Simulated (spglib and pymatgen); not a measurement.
This cell was written in a non-standard basis with a shifted origin.

```xyz
28
Lattice="1.7101 8.1373 1.1301 3.9465 4.3317 -6.0066 -13.5836 -14.9701 3.7262" Properties=species:S:1:pos:R:3 pbc="T T T"
F     -8.9872    -6.0455     3.3645
F      1.0062     6.3618    -0.6558
F     -1.2637     4.5497    -1.5053
F     -7.6751    -4.6054     1.3675
F     -6.9316    -5.8706    -1.0051
F      2.2503     4.2446    -4.6262
F      2.7045     6.8279    -3.1168
F     -2.9586    -1.4861    -0.4580
F      0.0548     1.8348    -1.2846
F     -7.3685    -2.8776    -1.0979
F     -1.2076     0.4357    -3.1230
F     -2.1998     2.1242     0.0435
F     -4.4667    -1.0472     2.1287
F      0.0701     3.9363     0.8929
F     -5.7901    -0.4386    -0.2507
F     -3.8981     1.6581     2.5044
F     -3.4622     0.7251    -1.7949
F     -7.1021    -1.8787     1.7462
F      3.2731     9.5332    -2.7410
F     -9.5557    -8.7508     2.9888
Rb   -11.6396   -11.0532     1.9234
Rb    -4.8478    -3.5682     0.0603
Sm     3.8581     6.0172    -4.8922
Sm     4.7487    10.2549    -4.3036
Sm     2.6935     7.9991    -1.1755
Sm    -1.9959     2.5627    -2.3153
Sm    -3.8871     0.4869     0.5632
Sm    -2.8154    -1.3368    -2.8569
```

Problem. What is the symmetry of this crystal? Give space group, standard cell and sites.

Solution. Cubic, point group m-3m, Pearson symbol cF112; the primitive cell holds 28 atoms. Sites, in one of the equivalent choices of origin:

Space group Fm-3m (No. 225); a = b = c = 11.8674 Å, α = β = γ = 90.00°

```csv
atom,site,symmetry,x,y,z
Rb,8c,-43m,0.2500,0.2500,0.2500
Sm,24e,4m.m,0.0000,0.0000,0.2396
F,48i,m.m2,0.1662,0.1662,0.5000
F,32f,.3m,0.1109,0.1109,0.1109
```

Coordinates from mp-1209116 of the Materials Project (computed, not measured). Worked out with spglib and pymatgen to 0.01 Å.
